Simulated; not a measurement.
## Screening in BaNaCeBiO6 (F-43m)

How strongly does BaNaCeBiO6 (F-43m) screen? Routes: perturbation theory, a sum over states and the RPA step of G0W0.

Method: linear response on PBE, plane waves, PAW.

This is a report of a sequence of runs, with most program output left out.

In doubt: one-shot GW on d or f shells is unsure (step 4), so the values of those runs are not to be relied on.

## 1. Set-up

The structure is cubic, space group F-43m (No. 216). The conventional cell has a = 8.692 Å, b = 8.692 Å, c = 8.692 Å, α = 90.00°, β = 90.00°, γ = 90.00°. Nearest to Na lie 12 O at 3.07 Å. Nearest to Ba lie 12 O at 3.07 Å. Nearest to Ce lie 6 O at 2.21 Å. Nearest to Bi lie 6 O at 2.13 Å. Nearest to O lie 1 Bi at 2.13 Å and 1 Ce at 2.21 Å and 2 Na at 3.07 Å and 2 Ba at 3.07 Å. Farther neighbours and most contacts between anions are not listed.

The cell and positions are those that the Materials Project relaxed with its own functionals (PBE, PBE+U or r2SCAN), kept fixed. Spin-orbit coupling is left out unless a step names it.

## 2. Response to a homogeneous field

The response to a uniform field gives ε∞, a yardstick for the screening that GW builds on its mesh.

This step: dielectric response by perturbation theory, PBE, plane waves, PAW; PAW set soft_1.

Input file input.yaml:

```yaml
crystal:
  lattice:
    - [0.0, 4.34605059, 4.34605059]
    - [4.34605059, 0.0, 4.34605059]
    - [4.34605059, 4.34605059, 0.0]
  atoms:
    - { symbol: Na, position: [0.25, 0.25, 0.25] }
    - { symbol: Ba, position: [0.75, 0.75, 0.75] }
    - { symbol: Ce, position: [0.5, 0.5, 0.5] }
    - { symbol: Bi, position: [0.0, 0.0, 0.0] }
    - { symbol: O, position: [0.75481785, 0.24518215, 0.24518215] }
    - { symbol: O, position: [0.24518215, 0.75481785, 0.75481785] }
    - { symbol: O, position: [0.75481785, 0.75481785, 0.24518215] }
    - { symbol: O, position: [0.24518215, 0.24518215, 0.75481785] }
    - { symbol: O, position: [0.24518215, 0.75481785, 0.24518215] }
    - { symbol: O, position: [0.75481785, 0.24518215, 0.75481785] }
kpoints:
  mp_grid: { grid: [4, 4, 4] }
hamiltonian:
  xc: pbe
  pseudopotentials: { kind: paw, paw: { folder: soft_1 } }
scf:
  occupations: { method: fixed }
dielectric: {}
```

Run with:

```sh
> dft run input.yaml --threads 2 --pin off --max-ram 92160MiB --backend cuda --events-out ev --progress --plain --runs-dir out --devices 1 --max-vram 13GiB
```

Wall time 31 s (1 × NVIDIA H100 80GB HBM3 (shared by 6 runs) with 2 threads of AMD EPYC 7R13 (Zen 3), shared host); peak memory 1.7 GiB.

Numbers from this step:

| Item | Value |
| --- | --- |
| stated error of ε∞ | 0.035 |

One over ε∞ averages 0.18, somewhat under the quarter of exact exchange in PBE0.

High-frequency dielectric tensor:

```
5.59 0.00 0.00
0.00 5.59 0.00
0.00 0.00 5.59
```

Born effective charge (e), principal values of the symmetric part by kind of site:

```csv
atom,atoms with these values,low,middle,high,mean
Na1,1,1.22,1.22,1.22,1.22
Ba2,1,2.72,2.72,2.72,2.72
Ce3,1,5.77,5.77,5.77,5.77
Bi4,1,5.88,5.88,5.88,5.88
O5,6,-4.47,-1.94,-1.38,-2.60
```

In full for Bi4:

```
5.88 0.00 0.00
0.00 5.88 0.00
0.00 0.00 5.88
```

## 3. Independent-particle spectrum

The independent-particle spectrum shows where the oscillator strength lies, before excitons and local fields.

This step: independent-particle optics on PBE, plane waves, PAW; PAW set soft_1.

Edit input.yaml of step 2 so:

```diff
@@ -17,3 +17,3 @@
 kpoints:
-  mp_grid: { grid: [4, 4, 4] }
+  mp_grid: { grid: [6, 6, 6] }
 hamiltonian:
@@ -23,2 +23,4 @@
   occupations: { method: fixed }
-dielectric: {}
+  n_extra_bands: 112
+output:
+  optics: { e_range: [0, 25], de: 0.1, sigma: 0.2 }
```

It took 22 s on 1 × NVIDIA H100 80GB HBM3 (shared by 6 runs) with 2 threads; peak memory 2.2 GiB; 34 s of CPU time.

This step gave:

| Property | Result |
| --- | --- |
| ε∞ without local fields (xx, yy, zz) | 5.757, 5.757, 5.757 |
| electrons in the f-sum (xx, yy, zz) | 61.87, 61.87, 61.87 |
| bands in the explicit sum (the static value is completed to all bands) | 153 |

The sum gives ε∞ = 5.76 without local fields.

Independent particles, no local fields, Gaussian width 0.2 eV. ε₂, xx=yy=zz against photon energy; read off at these points:

```csv
photon energy (eV),"ε₂, xx=yy=zz"
1.00,0
1.50,7.1e-4
2.00,0.352
2.50,4.57
3.00,3.63
3.50,4.67
3.80,6.74
4.00,6.16
4.50,3.11
4.80,3.89
5.00,3.34
5.50,1.88
6.00,1.96
6.50,4.36
6.70,5.40
7.00,4.46
7.50,4.48
8.00,4.50
8.50,4.11
9.00,3.33
9.50,2.67
10.00,2.50
10.50,1.82
11.00,1.86
11.50,1.75
12.00,1.14
12.50,1.00
13.00,0.965
13.50,1.16
14.00,1.08
14.50,1.10
15.00,1.19
15.50,1.07
16.00,1.09
16.50,2.41
16.80,3.09
17.00,2.94
17.50,2.87
18.00,1.85
18.50,1.79
19.00,1.63
19.50,1.73
20.00,1.73
20.50,1.34
21.00,1.29
21.50,0.828
22.00,0.693
22.50,0.487
23.00,0.567
23.50,0.559
24.00,0.559
24.50,0.513
25.00,0.536
```

The loss function, xx=yy=zz has structure finer than the step of the table below, so its rows give means over 1 eV, whole bins alone (the curve runs from 0 to 25 eV). Peaks (eV: height): 12.0: 0.798, 22.4: 2.01.

Independent particles, no local fields, Gaussian width 0.2 eV. Loss function, xx=yy=zz against photon energy; means over each step:

```csv
photon energy (eV),"loss function, xx=yy=zz"
1,0
2,0.0141
3,0.0711
4,0.141
5,0.203
6,0.111
7,0.156
8,0.202
9,0.304
10,0.430
11,0.538
12,0.716
13,0.526
14,0.437
15,0.358
16,0.226
17,0.284
18,0.487
19,0.566
20,0.602
21,0.817
22,1.54
23,1.47
24,1.28
```

Independent particles, no local fields, Gaussian width 0.2 eV. Table of ε₁, xx=yy=zz by photon energy:

photon energy (eV), ε₁, xx=yy=zz and a bar from the least value:
```
      0.0       5.71 ######################
      0.5       5.78 ######################
      1.0       6.01 #######################
      1.5       6.52 ########################
      2.0       8.07 ##############################
      2.5       7.56 ############################
      3.0       6.03 #######################
      3.5       6.63 #########################
      4.0       2.71 ###########
      4.5       2.27 #########
      5.0       1.68 #######
      5.5       3.06 ############
      6.0       3.68 ##############
      6.5       5.21 ####################
      7.0       2.45 ##########
      7.5       2.19 #########
      8.0       1.47 ######
      8.5       0.38 ##
      9.0       0.23 ##
      9.5       0.12 #
     10.0       0.12 #
     10.5       0.15 ##
     11.0       0.44 ###
     11.5       0.31 ##
     12.0       0.36 ##
     12.5       0.65 ###
     13.0       1.01 #####
     13.5       1.16 #####
     14.0       1.12 #####
     14.5       1.21 #####
     15.0       1.47 ######
     15.5       1.46 ######
     16.0       1.98 ########
     16.5       2.65 ###########
     17.0       1.11 #####
     17.5       0.62 ###
     18.0       0.01 #
     18.5       0.33 ##
     19.0       0.34 ##
     19.5       0.16 ##
     20.0       0.15 ##
     20.5      -0.25 
     21.0      -0.28 
     21.5      -0.26 
     22.0      -0.08 #
     22.5       0.14 ##
     23.0       0.30 ##
     23.5       0.30 ##
     24.0       0.37 ##
     24.5       0.40 ##
     25.0       0.43 ###
```

## 4. RPA screening from the G0W0 run

Now the one-shot GW correction: screening in the RPA, then the self-energy of the levels asked for. This step takes PAW set soft_1 files.

This step: G0W0 on PBE, plane waves, PAW; PAW set soft_1.

Edit input.yaml of step 3 so:

```diff
@@ -17,3 +17,3 @@
 kpoints:
-  mp_grid: { grid: [6, 6, 6] }
+  mp_grid: { grid: [4, 4, 4] }
 hamiltonian:
@@ -23,4 +23,7 @@
   occupations: { method: fixed }
-  n_extra_bands: 112
-output:
-  optics: { e_range: [0, 25], de: 0.1, sigma: 0.2 }
+gw:
+  n_empty_bands: 900
+  ecut_chi: 180.0
+  qp_bands: [v3, c3]
+  qp_kpoints: band_edges
+  screening: { model: contour_deformation }
```

Run time: 44 s. Hardware: 1 × NVIDIA H100 80GB HBM3 (shared by 6 runs) with 2 threads; peak memory 2.8 GiB; 63 s of CPU time.

This step gave:

* bands summed: 941
* RPA ε∞ on this mesh (eigenvalues): 5.388, 5.388, 5.388
* plane waves in the screening matrix: 893
* G0W0 gap on the mesh: 2.820 eV
* k of the valence top: 0, 0, 0
* k of the conduction bottom: 0, -0.5, -0.5
* starting gap on the mesh: 1.684 eV
* least direct G0W0 gap on the computed points: 2.845 eV

The gap on the mesh goes from 1.68 eV to 2.82 eV, a correction of +1.14 eV. Between the two edge states, bare exchange in place of the xc potential would open the gap by 8.88 eV, and correlation takes back 7.75 eV.

Mean over the mesh in bins of 0.25 1/Å. Static inverse dielectric function, diagonal against length of q+G:

```csv
length of q+G (Å⁻¹),"static inverse dielectric function, diagonal"
0.33,0.222
0.57,0.278
0.77,0.333
1.01,0.403
1.26,0.475
1.50,0.539
1.76,0.603
2.01,0.658
2.26,0.705
2.50,0.746
2.75,0.782
3.02,0.814
3.26,0.838
3.50,0.858
3.75,0.876
4.00,0.892
4.25,0.906
4.50,0.918
4.74,0.928
5.00,0.938
5.26,0.947
5.50,0.955
5.74,0.962
6.00,0.968
6.25,0.973
6.50,0.977
6.74,0.981
```

## 5. The values together

Times are wall times on 1 × NVIDIA H100 80GB HBM3 (shared by 6 runs) with 2 threads of AMD EPYC 7R13 (Zen 3), shared host, good to a factor of about two.

```csv
method,mesh,"ε∞, low",middle,high,mean,time
perturbation theory (local fields and xc kernel),4×4×4 (response on 64 points),5.59,5.59,5.59,5.59,31 s
sum over states (no local fields),6×6×6,5.76,5.76,5.76,5.76,22 s
"RPA with local fields, on the GW mesh",4×4×4,5.39,5.39,5.39,5.39,44 s
```

## 6. Results

| Item | Value |
| --- | --- |
| perturbation theory (local fields and xc kernel) | 5.59, 5.59, 5.59 |
| sum over states (no local fields) | 5.76, 5.76, 5.76 |
| RPA with local fields, on the GW mesh | 5.39, 5.39, 5.39 |

In words: Mean Born effective charge: Na1 1.22, Ba2 2.72, Ce3 5.77, Bi4 5.88, O5 -2.60 e. The most distinct maxima of the ε₂, xx=yy=zz lie at 2.5, 3.8, 4.8, 6.7 and 16.8 eV, the highest at 3.8 eV. The most distinct maxima of the loss function, xx=yy=zz lie at 12.0 and 22.4 eV, the highest at 22.4 eV. The sum without local fields gives 5.76 in the mean against 5.59 by perturbation theory; local fields lower ε∞ and the xc kernel gives part of it back, though the sum also carries the error of its own mesh. The RPA values on the 4×4×4 mesh average 0.96 times those of perturbation theory (means 5.39 and 5.59). Without the xc kernel RPA should lie a little lower, as the mean does. Ions are clamped, so the lattice part of the static constant is not in these numbers.

[Paths, hosts, dates, memory and timing lines, banners, echoed tables and standing remarks are left out of the program output.]

[Logs are printed without paths, hosts, clocks, repeated set-up lines and the standing remarks that a program may print on its own settings, such as how far it seeks lower states.]

[Runs of the session that timed out or met a known fault of the program may be left out.]

[Cells called generated may have been cut or substituted from an entry of the Crystallography Open Database or the Materials Project.]

[Hosts, paths, dates, database ids (printed as entryN), source tags and the programs' standing remarks are cut or masked in the printed files.]
